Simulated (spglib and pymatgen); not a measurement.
```cif
data_B2Co8La2
_chemical_formula_sum 'La2 Co8 B2'
_space_group_name_H-M_alt 'P6/mmm'
_space_group_IT_number 191
_space_group_name_Hall '-P 6 2'
_cell_length_a 5.12254
_cell_length_b 5.12254
_cell_length_c 6.83389
_cell_angle_alpha 90.000
_cell_angle_beta 90.000
_cell_angle_gamma 120.000
loop_
_atom_site_label
_atom_site_type_symbol
_atom_site_symmetry_multiplicity
_atom_site_Wyckoff_symbol
_atom_site_fract_x
_atom_site_fract_y
_atom_site_fract_z
_atom_site_occupancy
La1 La 1 a 0.00000 0.00000 0.00000 1
La2 La 1 b 0.00000 0.00000 0.50000 1
Co1 Co 2 d 0.33333 0.66667 0.50000 1
Co2 Co 6 i 0.50000 0.50000 0.21039 1
B1 B 2 c 0.33333 0.66667 0.00000 1
```

**Question.** What layers does a cut along (101) meet, and what is the surface unit cell?

**Answer.** Surface mesh 5.123 Å × 8.541 Å, angle 107.5°, area 41.74 Å². The stacking repeats (up to a lateral shift) every 3.721 Å. Layers (atoms within 0.1 Å grouped), per mesh:

| layer | height (Å) | atoms | gap to next (Å) |
|---|---|---|---|
| 1 | 0.00 | La | 0.62 |
| 2 | 0.62 | Co | 0.16 |
| 3 | 0.78 | Co | 0.29 |
| 4 | 1.08 | Co2 | 0.16 |
| 5 | 1.24 | B | 0.62 |
| 6 | 1.86 | La | 0.62 |
| 7 | 2.48 | B | 0.16 |
| 8 | 2.64 | Co2 | 0.29 |
| 9 | 2.94 | Co | 0.16 |
| 10 | 3.10 | Co | 0.62 |

The structure is the DFT-relaxed one (GGA, GGA+U or r2SCAN) of Materials Project entry mp-1095566. By spglib and pymatgen, symprec 0.01 Å.
